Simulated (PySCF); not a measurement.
Cl2GeH, SMILES [Cl][GeH][Cl] (connectivity only; charge and spin as stated), charge +1, multiplicity 1.

Geometry optimised at r2SCAN-D4/def2-TZVP. The spin state was assumed, not searched. The isomer is the one that the SMILES or the coordinates give; other isomers of the formula were not compared.

Two levels are set side by side: PBE/def2-TZVPD (PySCF) and M06-2X/def2-TZVPD (PySCF). Same geometry, gas phase. Differences are taken from unrounded values.

```json
[
 {"quantity": "orbital gap (eV)", "M06-2X": "8.72"},
 {"quantity": "highest occupied level (eV)", "M06-2X": "-16.91"},
 {"quantity": "lowest empty level (eV)", "M06-2X": "-8.19"},
 {"quantity": "mean polarisability (bohr³)", "M06-2X": "48.0"}
]
```

Problem. What does PBE give, and how far is it from M06-2X? (An estimate is asked for; the answer gives what the named calculation found.)

Solution. 
```tsv
quantity	PBE	PBE minus M06-2X
orbital gap (eV)	4.30	-4.42
highest occupied level (eV)	-14.17	2.74
lowest empty level (eV)	-9.86	-1.68
mean polarisability (bohr³)	50.7	2.7
```

PBE's occupied levels lie high since its potential decays too fast outside the molecule; exact exchange lowers them and widens the gap. Loosely held outer electrons make PBE densities more polarisable. Differences between two approximate levels are no errors against the true value.

Rough cost on one machine, each run with all the roots and properties that it gave: M06-2X against PBE about 3 times.
